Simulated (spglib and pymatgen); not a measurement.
The cell below is in an arbitrary setting: basis, origin, orientation and order of atoms are not standard.

```cif
data_Dy2Si2Zn2
_chemical_formula_sum 'Dy2 Si2 Zn2'
_space_group_name_H-M_alt 'P 1'
_space_group_IT_number 1
_cell_length_a 5.74515
_cell_length_b 4.07494
_cell_length_c 8.13738
_cell_angle_alpha 90.000
_cell_angle_beta 69.462
_cell_angle_gamma 44.823
loop_
_space_group_symop_operation_xyz
  'x, y, z'
loop_
_atom_site_label
_atom_site_type_symbol
_atom_site_fract_x
_atom_site_fract_y
_atom_site_fract_z
_atom_site_occupancy
Dy1 Dy 0.00590 0.83395 0.38972 1
Dy2 Dy 0.50590 0.83395 0.88972 1
Si1 Si 0.83924 0.00061 0.05639 1
Si2 Si 0.33924 0.00061 0.55639 1
Zn1 Zn 0.17257 0.66728 0.72306 1
Zn2 Zn 0.67257 0.66728 0.22306 1
```

### Question
What is the symmetry of this crystal? Give space group, standard cell and sites.

### Answer
Hexagonal, point group -6m2, Pearson symbol hP3; the primitive cell holds 3 atoms. Sites, in one of the equivalent choices of origin:

Space group P-6m2 (No. 187); a = 4.0749 Å, b = 4.0749 Å, c = 4.0499 Å, α = 90.00°, β = 90.00°, γ = 120.00°

```tsv
atom	site	symmetry	x	y	z
Dy	1a	-6m2	0.0000	0.0000	0.0000
Zn	1d	-6m2	0.3333	0.6667	0.5000
Si	1f	-6m2	0.6667	0.3333	0.5000
```

The structure is the DFT-relaxed one (GGA, GGA+U or r2SCAN) of Materials Project entry mp-1225041. Analysis: spglib and pymatgen, 0.01 Å.
